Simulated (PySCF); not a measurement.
Gas-phase reaction: B₂H₆ + 6 O ⇌ 2 B(OH)₃

Computed with PySCF and rigid-rotor harmonic-oscillator thermochemistry at 1 bar. † marks an energy on the PBE0/def2-TZVP geometry and frequencies; other levels use their own. 6-31G* has spherical d functions here. Open shells (unrestricted): O (multiplicity 3); the rest are closed-shell singlets. Spin-orbit splitting is ignored; it lowers the true energy and changes the entropy of O. B3LYP is the form with VWN-RPA correlation.

```json
[
 {"level": "B3LYP/6-31G*", "ΔH°(298 K), kJ": "___"},
 {"level": "B3LYP/def2-TZVP†", "ΔH°(298 K), kJ": "___"},
 {"level": "HF/def2-TZVP†", "ΔH°(298 K), kJ": "-2264"},
 {"level": "PBE/def2-SVP", "ΔH°(298 K), kJ": "-3687"},
 {"level": "PBE/def2-TZVP†", "ΔH°(298 K), kJ": "-3619"}
]
```

Problem. Some entries are withheld; supply them.

Solution. 
- B3LYP/6-31G*, ΔH°(298 K), kJ: -3340
- B3LYP/def2-TZVP†, ΔH°(298 K), kJ: -3440
